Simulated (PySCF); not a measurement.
Gas-phase reaction: SbCl3 + 2 ClO → SbCl5 + 2 O

Energies from PySCF (xtb for GFN2), thermal terms from the rigid-rotor harmonic-oscillator model, ideal gas at 1 bar. † marks an energy on the PBE0/def2-TZVP geometry and frequencies; other levels use their own. Open shells (unrestricted): ClO (multiplicity 2, electronic degeneracy 4), O (multiplicity 3, electronic degeneracy 9); the rest are closed-shell singlets. GFN2 has no spin-polarisation term. Spin-orbit splitting is ignored; it lowers the true energy and changes the entropy of ClO, O. B3LYP is the form with VWN-RPA correlation. Sb: scalar-relativistic def2 core potential, no spin-orbit coupling. The harmonic model lacks anharmonicity and excited electronic states, which grow with temperature; levels with a mode under 35 cm⁻¹ are left out. Soft modes under 120 cm⁻¹ make the harmonic entropy rough for SbCl3, SbCl5.

```csv
level,"ΔE electronic, kJ","ΔH°(298 K), kJ","ΔS°(298 K), J/K","ΔG°(2500 K), kJ"
B3LYP/def2-TZVP†,278,278,-64,376
GFN2-xTB,829,828,-44,874
M06-2X/def2-TZVP†,192,193,-64,290
PBE/def2-SVP,295,296,-61,387
PBE/def2-TZVP†,341,341,-64,439
PBE0/def2-QZVP†,240,241,-64,338
PBE0/def2-SVP†,186,187,-64,284
PBE0/def2-TZVP,237,237,-64,334
r2SCAN/def2-TZVP†,247,248,-64,345
LDA/def2-TZVP†,423,423,-64,521
ωB97M-V/def2-TZVP†,219,220,-64,317
```
ΔH° is lowest at PBE0/def2-SVP† and highest at GFN2-xTB. No reference value is set beside these.
